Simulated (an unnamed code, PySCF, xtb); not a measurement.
Reaction (SMILES): CCC(=O)O + 3 C (CH4) -> C=O (CH2O) [formaldehyde] + 2 CC (C2H6) + CO (CH4O) [methanol]
Each molecule is optimised on its own at B3LYP-D3(BJ)/def2-TZVP (unnamed code), one conformer each, not searched for the lowest.

Wanted: bond separation energy (enthalpy at 298 K, with B3LYP-D3(BJ) rigid-rotor harmonic-oscillator terms from PySCF), in kcal/mol. Cores are frozen in the correlated levels unless marked. No spin-orbit coupling. Non-relativistic. Basis-set limits of correlation are two-point, X^-3; Hartree-Fock from the larger set. [CCSD(T)-MP2]/basis is that difference in the basis named.

| level | program | bond separation energy (kcal/mol) |
|---|---|---|
| GFN1-xTB | xtb | 47.3 |
| GFN2-xTB | xtb | 47.7 |
| HF/def2-TZVPD | PySCF | 43.8 |
| PBE-D3(BJ)/def2-TZVPD | unnamed code + dftd3 | 48.2 |
| PBE0-D3(BJ)/def2-TZVP | unnamed code + dftd3 | 48.9 |
| PBE0/def2-TZVP | unnamed code | 48.3 |
| PBE0/def2-TZVPD | unnamed code | 47.4 |

Problem. Estimate the value at RI-MP2/CBS(cc-pVTZ,cc-pVQZ)+[CCSD(T)-MP2]/cc-pVTZ as computed with the unnamed code.

Solution. 46.6 kcal/mol
